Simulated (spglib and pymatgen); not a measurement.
```cif
data_Cu4Mg2S8Si2
_chemical_formula_sum 'Mg2 Si2 Cu4 S8'
_space_group_name_H-M_alt 'Pmn21'
_space_group_IT_number 31
_space_group_name_Hall 'P 2ac -2'
_cell_length_a 7.56673
_cell_length_b 6.45778
_cell_length_c 6.20402
_cell_angle_alpha 90.000
_cell_angle_beta 90.000
_cell_angle_gamma 90.000
loop_
_atom_site_label
_atom_site_type_symbol
_atom_site_symmetry_multiplicity
_atom_site_Wyckoff_symbol
_atom_site_fract_x
_atom_site_fract_y
_atom_site_fract_z
_atom_site_occupancy
Mg1 Mg 2 a 0.00000 0.34544 0.49712 1
Si1 Si 2 a 0.50000 0.32213 0.49886 1
Cu1 Cu 4 b 0.24762 0.17731 0.00677 1
S1 S 4 b 0.27079 0.16163 0.37682 1
S2 S 2 a 0.00000 0.69416 0.34623 1
S3 S 2 a 0.00000 0.35932 0.89552 1
```

Question: Decompose the zone-centre vibrations into irreducible representations and say which are IR or Raman active.

Answer: Point group mm2, 16 atoms in the primitive cell, 48 modes. Γ = 14A1 + 10A2 + 10B1 + 14B2. Acoustic: A1 + B1 + B2. IR active: 13A1 + 9B1 + 13B2. Raman active: 13A1 + 10A2 + 9B1 + 13B2. Silent: none. (Labels as in phonopy's character tables, standard setting.)

Coordinates from mp-1205334 of the Materials Project (computed, not measured). By spglib and pymatgen, symprec 0.01 Å.
